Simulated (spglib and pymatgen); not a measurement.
**YTe₃ in Cmcm**

Space group Cmcm (No. 63); a = 4.337 Å, b = 26.363 Å, c = 4.338 Å, α = β = γ = 90.00°

| atom | site | symmetry | x | y | z |
|---|---|---|---|---|---|
| Y | 4c | m2m | 0.0000 | 0.1716 | 0.7500 |
| Te | 4c | m2m | 0.0000 | 0.0756 | 0.2500 |
| Te | 4c | m2m | 0.0000 | 0.4244 | 0.2500 |
| Te | 4c | m2m | 0.0000 | 0.7068 | 0.2500 |

### Question
List all atoms of the conventional cell.

### Answer
16 atoms, in fractional coordinates:

```csv
atom,x,y,z
Y,0.0000,0.1716,0.7500
Y,0.0000,0.8284,0.2500
Y,0.5000,0.3284,0.2500
Y,0.5000,0.6716,0.7500
Te,0.0000,0.0756,0.2500
Te,0.0000,0.9244,0.7500
Te,0.5000,0.4244,0.7500
Te,0.5000,0.5756,0.2500
Te,0.0000,0.4244,0.2500
Te,0.0000,0.5756,0.7500
Te,0.5000,0.0756,0.7500
Te,0.5000,0.9244,0.2500
Te,0.0000,0.2932,0.7500
Te,0.0000,0.7068,0.2500
Te,0.5000,0.2068,0.2500
Te,0.5000,0.7932,0.7500
```

Structure: Materials Project mp-945077, relaxed with DFT. By spglib and pymatgen, symprec 0.01 Å.
